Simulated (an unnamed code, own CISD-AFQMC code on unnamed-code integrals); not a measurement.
HGa, SMILES `[GaH]` (lower singlet) (charge 0, multiplicity 1). This singlet lies 2.07 eV below the relaxed triplet at the level composite: frozen-core CCSD(T) with HF/cc-pV5Z and the correlation energy extrapolated as X^-3 from cc-pVQZ and cc-pV5Z, plus CCSDT(Q) minus CCSD(T) in cc-pVTZ // B3LYP-D3(BJ)/def2-TZVP (unnamed code).

Cartesian coordinates (Å):
SMILES: [GaH]
```xyz
2

Ga     0.8445     0.0000     0.0000
H     -0.8445     0.0000     0.0000
```
Charge 0, spin multiplicity 1.

Frozen-core energies in cc-pVTZ from the unnamed code at a geometry from B3LYP-D3(BJ)/def2-TZVP; the HF reference has <S^2> = 0.00 and the T1 diagnostic is 0.012.

```json
[
 {"level": "HF", "energy (Ha)": "-1923.83746", "difference from CCSDTQ (mHa)": "156.44"},
 {"level": "MP2", "energy (Ha)": "-1923.97022", "difference from CCSDTQ (mHa)": "23.68"},
 {"level": "CCSD", "energy (Ha)": "-1923.98686", "difference from CCSDTQ (mHa)": "7.04"},
 {"level": "CCSD(T)", "energy (Ha)": "-1923.99417", "difference from CCSDTQ (mHa)": "-0.26"},
 {"level": "CCSDT", "energy (Ha)": "-1923.99419", "difference from CCSDTQ (mHa)": "-0.29"},
 {"level": "CCSDT(Q)", "energy (Ha)": "-1923.99377", "difference from CCSDTQ (mHa)": "0.14"},
 {"level": "phaseless AFQMC, CISD trial (own CISD-AFQMC code on the unnamed code integrals; ±0.14 mHa)", "energy (Ha)": "-1923.99362", "difference from CCSDTQ (mHa)": "0.28"},
 {"level": "CCSDTQ", "energy (Ha)": "-1923.99390", "difference from CCSDTQ (mHa)": "0.00"}
]
```
